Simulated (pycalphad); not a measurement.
Source of the numbers: pycalphad with the COST 507 light-alloy database (1999); pressure 1 atm. The data set is of 1999 and partly superseded. Amounts are mole fractions of atoms. Diffusion is slow at the low end, where real alloys seldom reach equilibrium.

### Question
Give the equilibrium state of Al-77.7Cu (at.%) at 327 °C.

### Answer
```
T = 600.00 K, P = 101325 Pa, N = 1 mol of atoms
G = -37740 J/mol, H = -6282 J/mol, S = 52.43 J/(mol K)  (SER reference)
chemical potentials (J/mol): Al -71249, Cu -28123
phase             fraction      x(Al)      x(Cu)
FCC_A1              0.6537     0.1781     0.8219
GAMMA_D83           0.3463     0.3078     0.6922
```

### Question
Give the equilibrium state of Al-77.7Cu (at.%) at 627 °C.

### Answer
BCC_A2, fraction 0.994, with 77.7 Cu at.%; FCC_A1, fraction 0.006, with 80.2 Cu at.%.

Database names, with the compositions (at.%) that they take in these runs: GAMMA_D83: Cu 69 Al 31. FCC_A1 is fcc; BCC_A2 is bcc.
